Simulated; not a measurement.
Input and output of a self-consistent single point for Fe3Au (Fm-3m, 4 atoms in the cell) (unnamed code)

Method: PBE (plane waves, PAW; the unnamed code).

This input was run:

Input for the unnamed code:
```yaml
# Fe3Au
crystal:
  lattice:
    - [0.000000, 3.120643, 3.120643]
    - [3.120643, 0.000000, 3.120643]
    - [3.120643, 3.120643, 0.000000]
  atoms:
    - { symbol: Au, position: [0.000000, 0.000000, 0.000000] }
    - { symbol: Fe, position: [0.500000, 0.500000, 0.500000], spin: 4.0 }
    - { symbol: Fe, position: [0.250000, 0.250000, 0.250000], spin: 4.0 }
    - { symbol: Fe, position: [0.750000, 0.750000, 0.750000], spin: 4.0 }
basis:
  ecutwfc: 420.0
kpoints:
  mp_grid:
    grid: [9, 9, 9]
hamiltonian:
  xc: pbe
  pseudopotentials:
    kind: paw
magnetization:
  spin_polarized: true
scf:
  occupations:
    method: fermi_dirac
    width: 0.1
output:
  forces: true
  eigenvalues: true
  stress: true
```

The program printed (abridged):

```
WARN dft: RAYON_NUM_THREADS=1 ignored (pool sized by the plan → 1); use --threads N
Pseudopotentials: kind: paw
Pseudopotential: Au, paw, valence charge 19
Pseudopotential: Fe, paw, valence charge 16
Crystal: 4 atoms, lattice volume = 60.780 Å³
Basis set: ecut = 420 eV, 1243 PW (Γ), exchange–correlation on 60×60×60 points (8 copies of the dense FFT grid, shifted against one another)
Bands: 48, of which v1, the nominal top of the filled ones, is band 34 counted from 1 (33 counted from 0)
Symmetry: 48 space group operations
Space group: Fm-3m (ITA 225), of the structure as read, at distance tolerance 3.9e-5 Å
Magnetic group: BNS 225.116 (UNI 1618), of the structure as read, at distance tolerance 3.9e-5 Å
k-points: 35 of 729
Initial density: superposition of atomic densities (chi_scale 0.1, normalization cell, long waves kept (reshape's long-wave potential 0.00 eV rms))
Starting moments: Σ|m| = 12 μB on 3 of 4 sites
Initial wavefunctions: pseudopotential atomic-orbital guess
Eigensolver: davidson
Functional: x = pbe(κ = 0.804, μ = 0.2195149727645171), c = pbe(β = 0.06672455060314922)
SCF iter   1: F=—  HF=-26594.973488 eV  |F-HF|=—  |Δ(HF+E_count)|=         —  Δρ=2.06e-1 (↑1.02e-1 ↓2.06e-1)  dr2=8.00e1  dr2_m=4.47e0  M=8.342 μB ∫|m|=8.508 μB  β_m=0.30  ethr=3.10e-3  ⟨swp⟩=6.4  Hψ=11288  notcnv=0  defer=20
Mixer restart at iter 1: flushing history
all-band conjugate gradients solve this SCF's bands
preconditioner: auto → Kerker (q_TF=auto, 2.773 Å⁻¹)
spin=Collinear: Kerker preconditioning applied to the charge; magnetization (m = ρ↑ − ρ↓) channel mixes plain (no charge-response kernel on spin).
SCF iter   2: F=—  HF=-26590.517690 eV  |F-HF|=—  |Δ(HF+E_count)|=    4.46e0  Δρ=6.36e-2 (↑4.62e-2 ↓6.36e-2)  dr2=6.67e0  dr2_m=1.01e0  M=8.865 μB ∫|m|=9.129 μB  β_m=0.35  ethr=3.10e-3  ⟨swp⟩=3.0  Hψ=7652  notcnv=0  defer=184
SCF iter   3: F=—  HF=-26589.816598 eV  |F-HF|=—  |Δ(HF+E_count)|=   7.01e-1  Δρ=3.02e-2 (↑2.30e-2 ↓3.02e-2)  dr2=1.11e0  dr2_m=2.73e-1  M=8.726 μB ∫|m|=9.097 μB  β_m=0.50  ethr=3.10e-3  ⟨swp⟩=2.1  Hψ=5114  notcnv=0  defer=192
SCF iter   4: F=—  HF=-26589.772851 eV  |F-HF|=—  |Δ(HF+E_count)|=   4.37e-2  Δρ=1.08e-2 (↑1.08e-2 ↓8.25e-3)  dr2=1.14e-1  dr2_m=1.33e-2  M=8.565 μB ∫|m|=9.058 μB  β_m=0.59  ethr=1.66e-3  ⟨swp⟩=2.2  Hψ=7075  notcnv=0  defer=200
SCF iter   5: F=—  HF=-26589.751107 eV  |F-HF|=—  |Δ(HF+E_count)|=   2.17e-2  Δρ=7.30e-3 (↑3.10e-3 ↓7.30e-3)  dr2=3.35e-2  dr2_m=7.80e-3  M=8.515 μB ∫|m|=9.069 μB  β_m=0.79  ethr=1.70e-4  ⟨swp⟩=2.0  Hψ=6824  notcnv=0  defer=200
SCF iter   6: F=—  HF=-26589.761349 eV  |F-HF|=—  |Δ(HF+E_count)|=   1.02e-2  Δρ=1.85e-3 (↑1.85e-3 ↓1.36e-3)  dr2=4.67e-3  dr2_m=6.95e-4  M=8.556 μB ∫|m|=9.100 μB  β_m=0.83  ethr=5.00e-5  ⟨swp⟩=2.4  Hψ=5754  notcnv=0  defer=200
SCF iter   7: F=—  HF=-26589.760838 eV  |F-HF|=—  |Δ(HF+E_count)|=   5.12e-4  Δρ=1.56e-3 (↑1.12e-3 ↓1.56e-3)  dr2=4.25e-3  dr2_m=1.06e-4  M=8.547 μB ∫|m|=9.100 μB  β_m=0.69  ethr=6.97e-6  ⟨swp⟩=2.0  Hψ=5523  notcnv=0  defer=200
SCF iter   8: F=—  HF=-26589.760051 eV  |F-HF|=—  |Δ(HF+E_count)|=   7.87e-4  Δρ=5.17e-4 (↑3.85e-4 ↓5.17e-4)  dr2=3.89e-4  dr2_m=6.58e-6  M=8.547 μB ∫|m|=9.103 μB  β_m=0.75  ethr=6.34e-6  ⟨swp⟩=2.0  Hψ=4325  notcnv=0  defer=200
SCF iter   9: F=—  HF=-26589.760123 eV  |F-HF|=—  |Δ(HF+E_count)|=   7.15e-5  Δρ=3.75e-4 (↑1.66e-4 ↓3.75e-4)  dr2=1.91e-4  dr2_m=1.01e-5  M=8.547 μB ∫|m|=9.102 μB  β_m=0.88  ethr=5.81e-7  ⟨swp⟩=1.5  Hψ=3575  notcnv=0  defer=200
SCF iter  10: F=—  HF=-26589.760117 eV  |F-HF|=—  |Δ(HF+E_count)|=   5.64e-6  Δρ=6.81e-5 (↑5.35e-5 ↓6.81e-5)  dr2=1.23e-5  dr2_m=3.22e-7  M=8.547 μB ∫|m|=9.102 μB  β_m=0.93  ethr=2.84e-7  ⟨swp⟩=1.6  Hψ=3603  notcnv=0  defer=200
SCF iter  11: F=—  HF=-26589.760118 eV  |F-HF|=—  |Δ(HF+E_count)|=   1.07e-6  Δρ=5.32e-5 (↑5.32e-5 ↓4.62e-5)  dr2=3.22e-6  dr2_m=1.47e-7  M=8.547 μB ∫|m|=9.102 μB  β_m=0.76  ethr=1.83e-8  ⟨swp⟩=2.0  Hψ=4493  notcnv=0  defer=200
SCF iter  12: F=—  HF=-26589.760117 eV  |F-HF|=—  |Δ(HF+E_count)|=   8.07e-7  Δρ=1.19e-5 (↑5.87e-6 ↓1.19e-5)  dr2=7.52e-8  dr2_m=1.25e-8  M=8.547 μB ∫|m|=9.102 μB  β_m=0.88  ethr=4.81e-9  ⟨swp⟩=2.3  Hψ=4666  notcnv=0  defer=200
SCF iter  13: F=-26589.760117 eV  HF=-26589.760117 eV  |F-HF|=4.10e-9  |Δ(HF+E_count)|=   2.42e-8  Δρ=3.30e-6 (↑1.67e-6 ↓3.30e-6)  dr2=9.12e-9  dr2_m=1.38e-9  M=8.547 μB ∫|m|=9.102 μB  ethr=1.12e-10  ⟨swp⟩=8.5  Hψ=15062  notcnv=0
SCF 1 converged in 13 iterations: F = -26589.760117 eV  dr2 = 9.12e-9
SCF converged after 13 iterations
Magnetization: 8.5474 μB (37.7737 up, 29.2263 down)
Absolute magnetization: 9.1034 μB (∫|ρ↑−ρ↓|, with the PAW one-centre terms)
Spin contamination: 0.2537 ħ² per cell (⟨S²⟩ above its minimum at these occupations)
Per-site moments (μB) at R_I (Å): [(0.12798077251501336, 1.1148043970836086), (2.73689769225357, 1.1148043970836088), (2.9473863975053907, 1.1148043970836088), (2.9473863975053898, 1.1148043970836086)]
Free energy (F): -26589.760117 eV
Harris-Foulkes:  -26589.760117 eV  (|F-HF|=4.10e-9)
Internal energy: -26589.609125 eV  (E = F + TS)
E sigma→0 (E₀):  -26589.684621 eV
Entropy (-TS):   -0.150992 eV (-37.748 meV/atom)
Fermi energy:    15.991176 eV
--- Per-component energies (eV) ---
  E_band       = -1066.611544
  E_kinetic    = 1634.554726
  E_local      = -8804.666487  (includes V_loc(G=0)·N_el)
  E_nonlocal   = 743.937502
  E_hartree    = 3674.226664
  E_xc         = -574.062599
  E_vxc        = -720.324077  (∫ρ·V_xc dr)
  E_paw        = -13812.152895  (= ΣΔE_a)
  E_vpaw       = -1268.568900  (= ΣTr[D̂ρ^β])
  E_aug_tail   = 0.004164  (compensation charges beyond the density's cutoff)
  E_ewald      = -9451.450200
  E_smearing   = -0.150992  (= −TS)
  E_closure    = 0.000000  (closes the sum)
  Σ components = -26589.760117   (vs F -26589.760117, Δ=0.00e0)
--- Forces (eV/Å), atoms counted from 1 ---
  atom   1  Au    -0.00000000     0.00000000     0.00000000
   [... zero for the other atoms too ...]
  max |Σ_I F_I| component: 1.85e-17 eV/Å
--- Stress (GPa, compression-positive) ---
      -13.524906       0.000000      -0.000000
        0.000000     -13.524906      -0.000000
        0.000000       0.000000     -13.524906
  P = ⅓ Tr σ = -13.5249 GPa (-135.249 kbar)
  The stress holds the Pulay correction. Without it, at fixed plane waves, as pw.x and ABINIT print it: P = -13.5902 GPa
--- Band table (eV; the first three rows and the last of 70) ---
  k-point 0 ↑: bands = ["-90.0229", "-72.7601", "-72.7562", "-72.2266", "-41.4344", "-41.4344", "-41.4344", "-38.8057", "-38.8057", "-38.8057", "-38.7910", "-38.7910", "-38.7910", "-38.2727", "-38.2727", "-38.2727", "7.4942", "10.5498", "10.5498", [...]
  k-point 1 ↑: bands = ["-90.0229", "-72.7600", "-72.7563", "-72.2266", "-41.4344", "-41.4344", "-41.4344", "-38.8057", "-38.8054", "-38.8054", "-38.7914", "-38.7914", "-38.7910", "-38.2729", "-38.2726", "-38.2726", "7.6550", "10.5981", "10.5981", [...]
  k-point 2 ↑: bands = ["-90.0229", "-72.7596", "-72.7566", "-72.2266", "-41.4346", "-41.4346", "-41.4344", "-38.8048", "-38.8044", "-38.8044", "-38.7925", "-38.7925", "-38.7917", "-38.2733", "-38.2723", "-38.2723", "8.1207", "10.7177", "10.7177", [...]
  k-point 34 ↓: bands = ["-89.9156", "-69.3942", "-69.3939", "-69.0730", "-41.3037", "-41.3034", "-41.3033", "-35.5311", "-35.5195", "-35.5158", "-35.5103", "-35.4964", "-35.4961", "-35.1893", "-35.1874", "-35.1834", "10.5691", "10.7051", "10.7597", [...]
```

The run converged in 13 iterations.

The starting cell was generated: these elements placed on a structure prototype, without a prior relaxation; it need not be a known phase or ordering of this composition. Its lattice was rescaled by a random factor within 2.5 % of one. Spin-orbit coupling is off. The magnetic order is the one reached from the typed start; others were not searched systematically. With a pressure of about -14 GPa the cell is away from its equilibrium volume at this level. The unnamed code's pressure includes its estimate of the finite-basis (Pulay) stress.
